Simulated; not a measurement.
The lowest singlet and triplet of AlF (SMILES [F][Al]); geometries from B3LYP-D3(BJ)/def2-TZVP, each state relaxed from the structure named, with no frequency check.
Singlet at the triplet's geometry (charge 0, multiplicity 1):
| atom | x (Å) | y (Å) | z (Å) |
|---|---|---|---|
| F | 0.0000 | 0.0000 | -0.9844 |
| Al | 0.0000 | 0.0000 | 0.6815 |

```
level                                         gap E(singlet) − E(triplet), vertical, at the triplet's geometry (kJ/mol)  cost
--------------------------------------------  -------------------------------------------------------------------------  ----
U-HF/cc-pV(T+d)Z                                                                                                 -228.0     -
R-wB97X-V/def2-TZVPP                                                                                             -323.7    ×3
R-B2PLYP/def2-TZVPP                                                                                              -322.0    ×2
R-SCS-MP2/cc-pV(D+d)Z                                                                                            -311.3     -
R-CCSD/cc-pV(D+d)Z                                                                                               -321.3     -
R-CCSD/cc-pV(Q+d)Z                                                                                               -313.5     -
U-CCSD(T)/cc-pV(D+d)Z                                                                                            -322.9    ×1
R-CCSD(T)/cc-pV(T+d)Z                                                                                            -317.4    ×3
R-CCSDT/cc-pV(D+d)Z                                                                                              -322.8     -
R-CCSDT/cc-pV(T+d)Z                                                                                              -317.2     -
SC-NEVPT2 on SA-CASSCF(2,3)/cc-pV(D+d)Z                                                                          -320.1     -
SC-NEVPT2 on SA-CASSCF(2,3)/cc-pV(T+d)Z                                                                          -314.1     -
FIC-NEVPT4(SD) on SA-CASSCF(2,3)/cc-pV(T+d)Z                                                                     -315.6     -
FIC-MRCISD+Q on SA-CASSCF(2,3)/cc-pV(Q+d)Z                                                                       -314.6     -
```

The rows run from -323.7 (R-wB97X-V/def2-TZVPP) to -228.0 kJ/mol (U-HF/cc-pV(T+d)Z).

A positive gap puts the triplet lower; no zero-point energy. R- takes a restricted singlet. U- takes an unrestricted singlet (broken symmetry where lower, unprojected). The triplet is unrestricted in single-reference levels. Active spaces average the two states.

Correlated levels freeze the cores.

Codes used: unnamed code (Gaussian orbitals).

Costs are rough ratios of core time to R-PBE/def2-TZVPP (about 0.9 s over the structures, on one shared machine); a dash marks a level with no comparable run of its own.

The program is a code for electronic structure.
